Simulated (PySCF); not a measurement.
Gas-phase reaction: GaCl + 2 HCl ⇌ GaH₂Cl + 2 Cl

Computed with PySCF and rigid-rotor harmonic-oscillator thermochemistry at 1 bar. † marks an energy on the PBE0/def2-TZVP geometry and frequencies. Open shells (unrestricted): Cl (multiplicity 2, electronic degeneracy 6); the rest are closed-shell singlets. Spin-orbit splitting is ignored; it lowers the true energy and changes the entropy of Cl. B3LYP is the form with VWN-RPA correlation. Ga: all electrons, no relativistic terms. GaH₂Cl: computed as isolated molecules; such fragments, hydroxides, amides, oligomers or adducts are transient or little studied in the gas. The harmonic model lacks anharmonicity and excited electronic states, which grow with temperature; levels with a mode under 35 cm⁻¹ are left out.

ΔH° and ΔS° at 298 K: B3LYP/def2-TZVP† 424 kJ, -13 J/K; BLYP/def2-TZVP† 439 kJ, -13 J/K; PBE0/def2-SVP† 407 kJ, -13 J/K.

With the heat capacities included, give log10 K (1 bar) at 500, 800, 1200, 1400, 1600 K from B3LYP/def2-TZVP†, BLYP/def2-TZVP†, PBE0/def2-SVP†.


| T (K) | B3LYP/def2-TZVP† | BLYP/def2-TZVP† | PBE0/def2-SVP† |
|---|---|---|---|
| 500 | -44.9 | -46.5 | -43.1 |
| 800 | -28.2 | -29.2 | -27.1 |
| 1200 | -18.9 | -19.5 | -18.1 |
| 1400 | -16.1 | -16.7 | -15.5 |
| 1600 | -14.1 | -14.6 | -13.5 |
